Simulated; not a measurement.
Consider GeSbH (heterobilayer).

The cell holds 6 atoms: 2 Sb, 2 Ge and 2 H. Cell: a = 4.064 Å, b = 4.064 Å, c = 38.300 Å, α = 90.0°, β = 90.0°, γ = 120.0°. Regions: layer 1 (Sb-hc), 2 atoms (2 Sb); layer 2 (GeH), 4 atoms (2 Ge and 2 H). Vacuum lies along c.

```xyz
6
Lattice="4.0644 0.0000 0.0000 -2.0322 3.5199 0.0000 0.0000 0.0000 38.3000" Properties=species:S:1:pos:R:3
Sb    0.0000    2.3466   17.0168
Sb    2.0322    1.1733   15.3692
Ge    0.0000    2.3466   21.3792
Ge    2.0322    1.1733   20.6539
H     0.0000    2.3466   22.9308
H     2.0322    1.1733   19.1018
```

The structure was relaxed with PBE-D3(BJ). In the band run's own cell and settings the largest force is 0.08 eV/Å. The runs that relaxed it are not among those shown. Spin-orbit coupling is left out unless a run names it.

Gaps computed with an electronic-structure code without a self-energy: PBE 0.77 eV and PBE+SOC 0.52 eV.

What gap should G0W0 on PBE give (3×3×1 mesh, 808 empty bands, screening to 75 eV, PAW set soft_1 files)?

About 1.18 eV: on its mesh the run moves the gap from 0.74 eV by +0.43 eV. Spin-orbit coupling is not in that value; its −0.26 eV at the PBE level would bring it to about 0.92 eV. Bands and cutoff are finite, so the gap is not at the basis limit. The miss can reach some tenths of an eV and take either sign; the mesh is an error of its own. The mesh in the plane is coarse for a sheet; gap and any exciton binding can still move on denser ones. The many-body steps are scalar-relativistic: spin-orbit coupling is not in them.

Measured cost of this study's runs, whether or not they are used above (GeSbH, 6 atoms, cutoff 420 eV), all on 8 threads of Arm Neoverse V1, shared host:

| run | level | k-mesh | empty bands | screening cutoff | frequencies | wall time |
| --- | --- | --- | --- | --- | --- | --- |
| SCF and bands | PBE | 6×6×1 | – | – | – | 6.7 s |
| G0W0 | PBE | 3×3×1 | 808 | 75 eV | contour deformation | 3.8 min |
| SCF and bands | PBE, spin-orbit | 6×6×1 | – | – | – | 23 s |

[Paths, hosts, dates, memory and timing lines, banners, echoed tables and standing remarks are left out of the program output.]

[Logs are printed without paths, hosts, clocks, repeated set-up lines and the standing remarks that a program may print on its own settings, such as how far it seeks lower states.]

[Runs of the session that timed out or met a known fault of the program may be left out.]

[Cells called generated may have been cut or substituted from an entry of the Crystallography Open Database or the Materials Project.]

[Hosts, paths, dates, database ids (printed as entryN), source tags and the programs' standing remarks are cut or masked in the printed files.]
